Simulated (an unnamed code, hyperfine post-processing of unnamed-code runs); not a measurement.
# Hyperfine shifts in VOF from spin-polarised DFT

Wanted: contact shifts and dipolar anisotropies of 19F and 17O in paramagnetic VOF at 298 K.

Main program and level: unnamed code; DFT, PBEsol+U, plane-wave PAW, default files (PAW set soft_2), collinear spin, scalar-relativistic.

In doubt: where a d or f shell is part filled, a hybrid can land on a higher state (unnamed code), so the values of those runs are not to be relied on.

**1. The starting structure**

It takes space group Cmmm (No. 65, orthorhombic). Conventional cell: a = 6.437 Å, b = 7.030 Å, c = 3.083 Å, α = 90.00°, β = 90.00°, γ = 90.00°. Nearest to V lie 4 O at 2.01 Å and 2 F at 2.13 Å. Nearest to V lie 2 O at 1.93 Å and 4 F at 2.07 Å. Nearest to F lie 3 V at 2.07 to 2.13 Å. O has 3 V at 1.93 to 2.01 Å nearest. Farther neighbours and most contacts between anions are not listed.

The cell is a computed entry of the Materials Project; it need not be the form that is stable at ambient conditions. The atoms were relaxed beforehand at this level of theory at fixed cell, with all moments parallel.

**2. The ferromagnetic state**

The hyperfine field is read from the state with all V moments parallel, which stands for the saturated paramagnet. A Hubbard U holds the open shell closer to the ion than the plain functional does, which changes how much spin reaches the ligands.

Contents of input.yaml:

```yaml
crystal:
  lattice:
    - [3.2182886327, -3.51498205, 0.0]
    - [3.2182886327, 3.51498205, 0.0]
    - [0.0, 0.0, 3.083181]
  atoms:
    - { symbol: V, position: [0.5, 0.5, 0.5], spin: 2.0 }
    - { symbol: V, position: [0.0, 0.0, 0.0], spin: 2.0 }
    - { symbol: F, position: [0.8031095799, 0.1968904201, 0.5] }
    - { symbol: F, position: [0.1968904201, 0.8031095799, 0.5] }
    - { symbol: O, position: [0.7006519682, 0.7006519682, 0.0] }
    - { symbol: O, position: [0.2993480318, 0.2993480318, 0.0] }
magnetization:
  spin_polarized: true
kpoints:
  mp_grid: { grid: [5, 5, 7] }
scf:
  lower_state_search: "off"
  occupations: { method: fermi_dirac, width: 0.02 }
hamiltonian:
  xc: pbesol
  hubbard: [{ species: V, l: d, u_eff: 3.25 }]
output:
  efg:
    contact_densities: true
    quadrupole_moments_barn: { V: -0.052, O: -0.02558 }
  forces: false
  write_density: true
  write_potential: true
  elf: true
  volumetric_format: npy
```

Run with:

```sh
dft run input.yaml --threads 4 --pin off --max-ram 8192MiB --backend cpu --events-out ev --progress --plain --runs-dir out
```

Numbers of over 12 decimals in the logs are rounded to 6 here.

The log of the run:

```text
[a pick of lines, long numbers rounded; other set-up, energy and force rows are left out]
Functional definition: PBEsol
Crystal: 6 atoms, lattice volume = 69.755 Å³
Basis set: ecut = 420 eV, 1327 PW (Γ)
Symmetry: 8 space group operations
Magnetic group: BNS 65.481 (UNI 579), of the structure as read, at distance tolerance 4.1e-5 Å
k-points: 36 of 175
Functional: x = pbesol(κ = 0.804, μ = 0.123457), c = pbesol(β = 0.046)
SCF iter   1: F=—  HF=-8502.440786 eV  |F-HF|=—  |Δ(HF+E_count)|=         —  Δρ=2.48e-1 (↑2.48e-1 ↓1.36e-1)  dr2=1.15e2  dr2_m=2.61e0  M=4.178 μB ∫|m|=6.667 μB  β_m=1.00  ethr=3.10e-3  ⟨swp⟩=6.2  Hψ=8884  notcnv=0
preconditioner: auto → Kerker (q_TF=auto, 2.598 Å⁻¹)  [metal: Δε(μ)=0.011 eV  Ē_g=8.699 eV  σ=0.020 eV  W_gap=0.13  n_scr=18 (ndim 8)  ℏωp=26.7 eV  f_vac=0.000  D(μ)=3.25/eV (n_scr^D=34)]
SCF iter   2: F=—  HF=-8491.902251 eV  |F-HF|=—  |Δ(HF+E_count)|=    1.05e1  Δρ=7.05e-2 (↑7.05e-2 ↓4.27e-2)  dr2=4.47e0  dr2_m=1.14e0  M=4.000 μB ∫|m|=4.932 μB  β_m=0.30  ethr=3.10e-3  ⟨swp⟩=4.0  Hψ=6810  notcnv=0  defer=98
SCF iter   3: F=—  HF=-8492.185444 eV  |F-HF|=—  |Δ(HF+E_count)|=   2.83e-1  Δρ=5.69e-2 (↑5.69e-2 ↓3.23e-2)  dr2=2.21e0  dr2_m=8.19e-1  M=4.000 μB ∫|m|=5.053 μB  β_m=0.30  ethr=3.10e-3  ⟨swp⟩=2.7  Hψ=4168  notcnv=0  defer=100
SCF iter   4: F=—  HF=-8492.415853 eV  |F-HF|=—  |Δ(HF+E_count)|=   2.30e-1  Δρ=3.39e-2 (↑3.39e-2 ↓2.53e-2)  dr2=1.66e0  dr2_m=3.20e-1  M=4.000 μB ∫|m|=5.034 μB  β_m=0.30  ethr=3.10e-3  ⟨swp⟩=2.4  Hψ=3356  notcnv=0  defer=107
SCF iter   5: F=—  HF=-8492.386049 eV  |F-HF|=—  |Δ(HF+E_count)|=   2.98e-2  Δρ=2.36e-2 (↑1.90e-2 ↓2.36e-2)  dr2=7.99e-1  dr2_m=1.81e-1  M=4.000 μB ∫|m|=5.047 μB  β_m=0.30  ethr=3.10e-3  ⟨swp⟩=3.4  Hψ=4252  notcnv=0  defer=107
SCF iter   6: F=—  HF=-8492.462808 eV  |F-HF|=—  |Δ(HF+E_count)|=   7.68e-2  Δρ=2.24e-2 (↑2.24e-2 ↓1.58e-2)  dr2=2.94e-1  dr2_m=1.87e-1  M=4.000 μB ∫|m|=5.001 μB  β_m=0.38  ethr=1.54e-3  ⟨swp⟩=2.2  Hψ=3494  notcnv=0  defer=96
SCF iter   7: F=—  HF=-8492.554835 eV  |F-HF|=—  |Δ(HF+E_count)|=   9.20e-2  Δρ=1.24e-2 (↑1.24e-2 ↓1.03e-2)  dr2=1.59e-1  dr2_m=6.23e-2  M=4.000 μB ∫|m|=4.967 μB  β_m=0.30  ethr=5.65e-4  ⟨swp⟩=2.6  Hψ=3158  notcnv=0  defer=95
SCF iter   8: F=—  HF=-8492.643107 eV  |F-HF|=—  |Δ(HF+E_count)|=   8.83e-2  Δρ=9.33e-3 (↑9.33e-3 ↓5.60e-3)  dr2=7.86e-2  dr2_m=2.26e-2  M=4.000 μB ∫|m|=4.919 μB  β_m=0.54  ethr=3.05e-4  ⟨swp⟩=2.2  Hψ=3001  notcnv=0  defer=95
SCF iter   9: F=—  HF=-8492.758973 eV  |F-HF|=—  |Δ(HF+E_count)|=   1.16e-1  Δρ=1.20e-2 (↑1.20e-2 ↓1.68e-3)  dr2=7.46e-2  dr2_m=2.37e-2  M=4.000 μB ∫|m|=4.709 μB  β_m=0.80  ethr=1.51e-4  ⟨swp⟩=2.8  Hψ=4859  notcnv=0  defer=98
SCF iter  10: F=—  HF=-8492.845487 eV  |F-HF|=—  |Δ(HF+E_count)|=   8.65e-2  Δρ=1.14e-2 (↑1.14e-2 ↓2.68e-3)  dr2=5.58e-2  dr2_m=2.34e-2  M=4.000 μB ∫|m|=4.578 μB  β_m=0.32  ethr=1.43e-4  ⟨swp⟩=2.4  Hψ=3973  notcnv=0  defer=94
[...]
SCF iter  12: F=—  HF=-8492.943032 eV  |F-HF|=—  |Δ(HF+E_count)|=   3.19e-2  Δρ=4.85e-3 (↑4.85e-3 ↓2.03e-3)  dr2=1.19e-2  dr2_m=3.23e-3  M=4.000 μB ∫|m|=4.371 μB  β_m=0.85  ethr=3.57e-5  ⟨swp⟩=2.7  Hψ=5102  notcnv=0  defer=95
SCF iter  13: F=—  HF=-8492.949031 eV  |F-HF|=—  |Δ(HF+E_count)|=   6.00e-3  Δρ=2.54e-3 (↑2.54e-3 ↓6.98e-4)  dr2=2.71e-3  dr2_m=1.12e-3  M=4.000 μB ∫|m|=4.382 μB  β_m=0.90  ethr=2.28e-5  ⟨swp⟩=2.1  Hψ=4918  notcnv=0  defer=96
SCF iter  14: F=—  HF=-8492.941554 eV  |F-HF|=—  |Δ(HF+E_count)|=   7.48e-3  Δρ=4.12e-3 (↑4.12e-3 ↓6.28e-4)  dr2=6.30e-3  dr2_m=2.84e-3  M=4.000 μB ∫|m|=4.404 μB  β_m=0.85  ethr=5.21e-6  ⟨swp⟩=2.2  Hψ=4613  notcnv=0  defer=96  recentre
SCF iter  15: F=—  HF=-8492.954378 eV  |F-HF|=—  |Δ(HF+E_count)|=   1.28e-2  Δρ=1.54e-3 (↑1.54e-3 ↓6.64e-4)  dr2=1.94e-3  dr2_m=2.36e-4  M=4.000 μB ∫|m|=4.341 μB  β_m=0.78  ethr=5.21e-6  ⟨swp⟩=2.6  Hψ=4802  notcnv=0  defer=96
SCF iter  16: F=—  HF=-8492.954574 eV  |F-HF|=—  |Δ(HF+E_count)|=   1.96e-4  Δρ=3.91e-4 (↑3.91e-4 ↓1.38e-4)  dr2=9.98e-5  dr2_m=2.01e-5  M=4.000 μB ∫|m|=4.344 μB  β_m=0.88  ethr=3.73e-6  ⟨swp⟩=2.1  Hψ=4624  notcnv=0  defer=97
SCF iter  17: F=—  HF=-8492.954425 eV  |F-HF|=—  |Δ(HF+E_count)|=   1.49e-4  Δρ=6.44e-4 (↑6.44e-4 ↓9.27e-5)  dr2=2.00e-4  dr2_m=5.59e-5  M=4.000 μB ∫|m|=4.348 μB  β_m=0.88  ethr=1.92e-7  ⟨swp⟩=2.0  Hψ=4085  notcnv=0  defer=97
SCF iter  18: F=—  HF=-8492.954713 eV  |F-HF|=—  |Δ(HF+E_count)|=   2.88e-4  Δρ=5.86e-5 (↑5.86e-5 ↓4.33e-5)  dr2=4.53e-6  dr2_m=2.45e-7  M=4.000 μB ∫|m|=4.341 μB  β_m=0.90  ethr=1.92e-7  ⟨swp⟩=2.0  Hψ=4148  notcnv=0  defer=97
SCF iter  19: F=—  HF=-8492.954713 eV  |F-HF|=—  |Δ(HF+E_count)|=   7.41e-8  Δρ=2.28e-5 (↑2.28e-5 ↓1.19e-5)  dr2=7.32e-7  dr2_m=4.46e-8  M=4.000 μB ∫|m|=4.341 μB  β_m=0.95  ethr=8.72e-9  ⟨swp⟩=2.0  Hψ=3623  notcnv=0  defer=97
SCF iter  20: F=—  HF=-8492.954713 eV  |F-HF|=—  |Δ(HF+E_count)|=   8.68e-8  Δρ=1.41e-5 (↑1.41e-5 ↓8.39e-6)  dr2=3.60e-7  dr2_m=1.02e-8  M=4.000 μB ∫|m|=4.341 μB  β_m=0.86  ethr=1.41e-9  ⟨swp⟩=2.0  Hψ=4072  notcnv=0  defer=97
SCF iter  21: F=-8492.954713 eV  HF=-8492.954713 eV  |F-HF|=5.56e-9  |Δ(HF+E_count)|=   4.38e-8  Δρ=3.62e-6 (↑3.62e-6 ↓3.14e-6)  dr2=3.02e-8  dr2_m=2.98e-10  M=4.000 μB ∫|m|=4.341 μB  ethr=1.92e-10  ⟨swp⟩=6.7  Hψ=8073  notcnv=0
SCF 1 converged in 21 iterations: F = -8492.954713 eV  dr2 = 3.02e-8
SCF converged after 21 iterations
Magnetization: 4.0000 μB (28.0000 up, 24.0000 down)
Absolute magnetization: 4.3410 μB (∫|ρ↑−ρ↓|, with the PAW one-centre terms)
Per-site moments (μB) at R_I (Å): [(1.564943, 0.829577), (1.597359, 0.794795), (-0.00205618, 0.854614), (-0.00205618, 0.854614), (-0.062820, 0.794795), (-0.062820, 0.794795)]
Free energy (F): -8492.954713 eV
Fermi energy:    8.940963 eV
--- PAW observables at the nuclei: V_zz in 10²¹ V/m², potentials from the cell's mean, atoms counted from 1 ---
  atom   1  V  V_zz =   +15.752671   η = 0.7371   by run symmetry: allowed   C_q = -19.8067 MHz
            electrostatic potential = -2688.296478 V   contact ρ = 65835.512951 e/Å³   contact ρ_s (e/Å³): all electrons -1.256908, valence +2.059774
  atom   2  V  V_zz =   +11.418687   η = 0.7446   by run symmetry: allowed   C_q = -14.3573 MHz
            electrostatic potential = -2688.214441 V   contact ρ = 65833.760652 e/Å³   contact ρ_s (e/Å³): all electrons -2.003410, valence +1.486989
  atom   3  F  V_zz =    -8.879067   η = 0.5970   by run symmetry: allowed
            electrostatic potential = -737.521133 V   contact ρ = 3108.887458 e/Å³   contact ρ_s (e/Å³): all electrons -0.069875, valence -0.084642
  atom   4  F  V_zz =    -8.879067   η = 0.5970   by run symmetry: allowed
            electrostatic potential = -737.521133 V   contact ρ = 3108.887458 e/Å³   contact ρ_s (e/Å³): all electrons -0.069875, valence -0.084642
  atom   5  O  V_zz =    +1.120887   η = 0.1241   by run symmetry: allowed   C_q = -0.6933 MHz
            electrostatic potential = -622.978028 V   contact ρ = 2143.118224 e/Å³   contact ρ_s (e/Å³): all electrons -0.288963, valence -0.400811
  atom   6  O  V_zz =    +1.120887   η = 0.1241   by run symmetry: allowed   C_q = -0.6933 MHz
            electrostatic potential = -622.978028 V   contact ρ = 2143.118224 e/Å³   contact ρ_s (e/Å³): all electrons -0.288963, valence -0.400811
--- Band table (eV; the first three rows and the last of 72) ---
  k-point 0 ↑: bands = ["-56.9711", "-56.8286", "-31.1280", "-31.0301", "-30.8537", "-30.7359", "-30.7098", "-30.4213", "-16.1308", "-15.7203", "-9.4047", "-8.3922", "0.1604", "1.9464", "2.0251", "2.2404", "2.3420", "2.7408", "3.0313", "4.0173", "5.9195", "6.0993", "6.4033", "6.4052", "6.5492", "6.7649", "6.8171", "7.0335", "9.2282", "9.8225", "10.9124", "11.3536", "12.6099", "13.0944"]
  k-point 1 ↑: bands = ["-56.9687", "-56.8263", "-31.1206", "-31.0285", "-30.8497", "-30.7672", "-30.7062", "-30.4516", "-16.0751", "-15.7281", "-9.3090", "-8.4189", "0.3508", "1.7756", "2.0797", "2.3353", "2.4285", "2.5703", "2.8057", "4.1684", "5.3812", "5.6395", "6.0320", "6.1556", "6.2579", "7.3533", "7.3870", "7.5202", "9.2259", "10.0071", "10.7833", "11.2445", "12.6651", "12.7746"]
  k-point 2 ↑: bands = ["-56.9638", "-56.8211", "-31.1039", "-31.0252", "-30.8408", "-30.8365", "-30.6979", "-30.5191", "-15.9489", "-15.7471", "-9.0885", "-8.4803", "0.7954", "1.6094", "1.6719", "2.4054", "2.4240", "2.4677", "3.0285", "4.1872", "4.4060", "4.9468", "5.8056", "5.8105", "6.5392", "7.7166", "7.7442", "8.2483", "9.2971", "10.3481", "10.4387", "11.1163", "12.3371", "12.4207"]
  k-point 35 ↓: bands = ["-54.9371", "-54.9027", "-29.3571", "-29.2484", "-29.0739", "-28.8419", "-28.5336", "-28.4537", "-15.8144", "-15.7497", "-8.8636", "-8.6247", "1.2545", "1.4452", "1.7306", "2.1179", "2.1880", "3.4195", "3.8314", "4.3755", "5.3604", "5.7740", "5.8087", "6.2930", "10.8811", "11.4423", "11.8909", "12.2342", "12.2736", "12.4699", "12.5977", "12.9165", "13.4560", "13.5622"]
Occupation matrices written to <dir>
```

The job ended after 13 s (4 threads of Arm Neoverse N1, shared host; peak memory 0.53 GiB).

The cell holds 4.00 μB on 2 V, so S = 1.00. The contact field is B = (2μ₀/3) μB ρ_s, 7.769 T for 1 e/Å³, and A_iso = γB/(2πS) sums over all ions. The valence part leaves out the polarisation of the shells that the files keep in the core (H has none; for Li and Na most or all inner electrons count as valence):

```tsv
site	atom	atoms in cell	links to V	field (T)	valence part (T)	A_iso (MHz)
F	3	2	bonded to 3 V at 2.07 to 2.13 Å	-0.543	-0.658	-21.8
O	5	2	bonded to 3 V at 1.93 to 2.01 Å	-2.25	-3.11	13.0
```

Spin density in the ab plane of the conventional cell at fractional z = 0.000, with atoms of V and O within 0.2 Å of it.

Ten even steps from '0' (-0.1 e/Å³) to '9' (2.3 e/Å³), each cell a mean:
```
720000000000000015
310000000000000012
100000000000000001
000000000000000000
000000000000000000
000000000000000000
000000001100000000
000000012310000000
000000015720000000
000000017930000000
000000013520000000
000000001210000000
000000000000000000
000000000000000000
000000000000000000
000000000000000000
210000000000000001
520000000000000013
930000000000000017
```
Columns run along a (6.4 Å), rows up along b (7.0 Å), edges of the conventional cell, whose origin can differ from the input's. Atoms in or near the plane, at fractional coordinates: V at (0.00, 0.00), V at (0.50, 0.50), O at (0.20, 0.50), O at (0.70, 0.00), O at (0.30, 0.00), O at (0.80, 0.50).

**3. Spin flips**

Above the ordering point the moments are not free: their couplings set the Weiss constant, which scales every shift. Reversing one ion measures these couplings, and shows at once how much of each shift that ion sends.

input.yaml, the sections that differ from step 2:

```yaml
crystal:
  lattice:
    - [3.2182886327, -3.51498205, 0.0]
    - [3.2182886327, 3.51498205, 0.0]
    - [0.0, 0.0, 3.083181]
  atoms:
    - { symbol: V, position: [0.5, 0.5, 0.5], spin: -1.6 }
    - { symbol: V, position: [0.0, 0.0, 0.0], spin: 1.6 }
    - { symbol: F, position: [0.8031095799, 0.1968904201, 0.5] }
    - { symbol: F, position: [0.1968904201, 0.8031095799, 0.5] }
    - { symbol: O, position: [0.7006519682, 0.7006519682, 0.0] }
    - { symbol: O, position: [0.2993480318, 0.2993480318, 0.0] }
output:
  efg:
    contact_densities: true
    quadrupole_moments_barn: { V: -0.052, O: -0.02558 }
  forces: false
# magnetization, kpoints, scf, hamiltonian: as in step 2
```

The log of the run:

```text
[a pick of lines, long numbers rounded; other set-up, energy and force rows are left out]
[...]
atom   1  V  V_zz =   +15.297290   η = 0.7278   by run symmetry: allowed   C_q = -19.2341 MHz
[...]
atom   2  V  V_zz =   +11.882270   η = 0.6555   by run symmetry: allowed   C_q = -14.9402 MHz
[...]
atom   3  F  V_zz =    -8.961284   η = 0.5632   by run symmetry: allowed
[...]
atom   4  F  V_zz =    -8.961284   η = 0.5632   by run symmetry: allowed
[...]
atom   5  O  V_zz =    +1.635961   η = 0.2212   by run symmetry: allowed   C_q = -1.0119 MHz
[...]
atom   6  O  V_zz =    +1.635961   η = 0.2212   by run symmetry: allowed   C_q = -1.0119 MHz
[...]
Occupation matrices written to <dir>
```

Elapsed: 14 s, on 4 threads; peak memory 0.53 GiB; 48 s of CPU time.

The parallel state has -8492.9547 eV at zero smearing. Each flip reverses one ion with all its periodic images. It gives an energy and, by half the change of the contact field, the share of that set of ions in each shift at 298 K (ppm; atoms of one site can get unlike shares):

```tsv
atom reversed	energy (eV)	change (meV)	F	O
V1	-8492.8304	124.4	185	-4020
V2	-8492.8304	124.4	-1820	-2730
```

In mean-field theory Θ = ΔE (S + 1) / (6 S k_B), as a plain mean over the flips, not weighted by how often each ion occurs: Θ = 481 K. Couplings between an ion and its own images are missing, and in this cell images lie no farther than 1.2 times the shortest distance between magnetic ions, so couplings that may matter are lost and this Θ is not relied on. Θ = 0 is used for the shifts.

**4. The ladder of functionals**

Spin transfer to the ligands hangs on how far the functional delocalises the open shell, so other levels show how much the fields depend on it.

Contact fields (T) with all moments parallel; times on 4 threads of Arm Neoverse N1, shared host. B3LYP ran on a 3×3×5 mesh, against 5×5×7 for the first row.

```tsv
level	moment (μB)	time	F	O
PBEsol +U V 3.25 eV	4.00	13 s	-0.543	-2.25
PBEsol (gap closed)	4.00	10 s	-0.0860	-1.92
LDA +U V 4 eV	4.00	11 s	-1.11	-2.71
B3LYP (in doubt)	4.00	59 s	-0.0172	-1.24
```

**5. Shifts at temperature**

The shift is δ = B · g μB (S + 1) / (3 k_B (T − Θ)) with g = 2; at 298 K and Θ = 0 K one tesla gives 3005 ppm. The anisotropy is a sum over point dipoles on the V ions, scaled alike; on atoms bound to V, spin in their own p shell adds an anisotropy that this leaves out.

```tsv
site	nucleus	δ_iso (ppm)	reduced anisotropy (ppm)	asymmetry
F	19F	-1630	-1520	0.76
O	17O	-6750	-1930	0.76
```

The reduced anisotropy is δ_zz − δ_iso, with zz the principal value farthest from δ_iso. The Weiss constant adds its own doubt: exchange couplings from semilocal functionals with a U can miss even their sign, and a Θ lower by 100 K would lower every shift by 25 %.

19F MAS at 11.7 T (468.9 MHz), 60 kHz, 298 K; contact and dipolar shift alone, no orbital or quadrupolar part; lines under 1.5 % of the strongest are left out. Lines of the NMR spectrum (strongest = 100):

```tsv
position (ppm)	label	intensity
-3423.0	F -14	1.6
-3295.0	F -13	4.5
-3167.1	F -12	11
-3039.1	F -11	22
-2911.2	F -10	38
-2783.2	F -9	51
-2655.3	F -8	51
-2527.3	F -7	42
-2399.3	F -6	39
-2271.4	F -5	48
-2143.4	F -4	60
-2015.5	F -3	50
-1887.5	F -2	52
-1759.6	F -1	70
-1631.6	F centre	87
-1503.6	F +1	92
-1375.7	F +2	100
-1247.7	F +3	81
-1119.8	F +4	64
-991.8	F +5	51
-863.9	F +6	58
-735.9	F +7	63
-607.9	F +8	59
-480.0	F +9	40
-352.0	F +10	21
-224.1	F +11	9.0
-96.1	F +12	3.3
```

17O MAS at 11.7 T (67.6 MHz), 60 kHz, 298 K; contact and dipolar shift alone, no orbital or quadrupolar part; lines under 1.5 % of the strongest are left out. NMR lines, with heights relative to the strongest:

```tsv
position (ppm)	label	intensity
-9411.7	O -3	2.8
-8523.6	O -2	15
-7635.5	O -1	42
-6747.4	O centre	100
-5859.3	O +1	54
-4971.2	O +2	11
-4083.0	O +3	2.1
```

**6. Results**

| Property | Result |
| --- | --- |
| spin of V | 1.00 |
| Weiss constant, mean field (rough, not used) | 481 K |
| 19F contact shift at 298 K, Θ = 0 K | -1630 ppm |
| 17O contact shift at 298 K, Θ = 0 K | -6750 ppm |

At 298 K the V moments shift 19F on F by -1630 ppm and 17O on O by -6750 ppm, scaled with a pure Curie law. No measured Weiss constant is at hand, and the one from single flips is too rough to scale with, so the shifts are given for a pure Curie law; the couplings found are strong, so their size is uncertain by a factor of two or more. Over the levels shown that keep the moment and carry no mark, the field at F runs from -1.11 T (LDA +U V 4 eV) to -0.543 T (PBEsol +U V 3.25 eV). 2 further runs of this session (trial settings, or flips that did not finish) are not shown. All this holds only well above the ordering temperature and the strongest exchange, neither of which is computed. The orbital (chemical) shift and the pseudocontact shift from g anisotropy are not included. The moment is taken as spin only; V in this state can carry an orbital part, which tends to lower the real effective moment. Couplings this strong may order the moments above this temperature, where no paramagnetic shift is seen. For anions bound to the magnetic ion the point-dipole anisotropy lacks the spin in their own p orbitals, and their lines are broad and relax fast. On O total and valence fields differ by over a quarter of the total (by up to 0.39 times the total); that core part hangs on the functional and on the program's treatment of the cores, and where it exceeds the total neither size nor sign of the shift is settled. The dipole sum is for a spherical crystallite; bulk susceptibility, which broadens real lines, and quadrupolar couplings are left out.

[Logs are printed without paths, hosts, clocks, repeated set-up lines and the standing remarks that a program may print on its own settings, such as how far it seeks lower states.]

[Hosts, paths, dates, database ids (printed as entryN), source tags and the programs' standing remarks are cut or masked in the printed files.]
